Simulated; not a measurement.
Space group R3m, hexagonal axes (No. 160); a = b = 3.974 Å, c = 10.389 Å, α = β = 90.00°, γ = 120.00°

```json
[
 {"atom": "Ge", "site": "3a", "symmetry": "3m", "x": "0.0000", "y": "0.0000", "z": "0.2326"},
 {"atom": "Se", "site": "3a", "symmetry": "3m", "x": "0.0000", "y": "0.0000", "z": "0.7674"}
]
```

### Question
Decompose the zone-centre vibrations into irreducible representations and say which are IR or Raman active.

### Answer
Point group 3m, 2 atoms in the primitive cell, 6 modes. Γ = 2A1 + 2E. Acoustic: A1 + E. IR active: A1 + E. Raman active: A1 + E. Silent: none. (Labels as in phonopy's character tables, standard setting.)

The structure was relaxed: PBE, not spin-polarised, no dispersion term. These elements were put into this structure type; it need not be a real phase. By spglib and pymatgen, symprec 0.01 Å.
